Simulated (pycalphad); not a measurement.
## Phase fractions of Sn-3.91Al (at.%)

Source of the numbers: pycalphad with the COST 507 light-alloy database (1999); pressure 1 atm. The database dates from 1999; later assessments differ in places, in temperatures and in the compounds included. Phase fractions are per mole of atoms.

| T (K) | LIQUID | FCC_A1 | BCT_A5 |
|---|---|---|---|
| 570 | 1.000 | - | - |
| 550 | 0.996 | 0.004 | - |
| 530 | 0.988 | 0.012 | - |
| 510 | 0.982 | 0.018 | - |
| 490 | - | 0.031 | 0.969 |
| 470 | - | 0.033 | 0.967 |
| 450 | - | 0.034 | 0.966 |
| 430 | - | 0.036 | 0.964 |
| 410 | - | 0.037 | 0.963 |
| 390 | - | 0.037 | 0.963 |
| 370 | - | 0.038 | 0.962 |
| 350 | - | 0.038 | 0.962 |
| 330 | - | 0.039 | 0.961 |
| 310 | - | 0.039 | 0.961 |

FCC_A1 is fcc; BCT_A5 is bct (Sn).
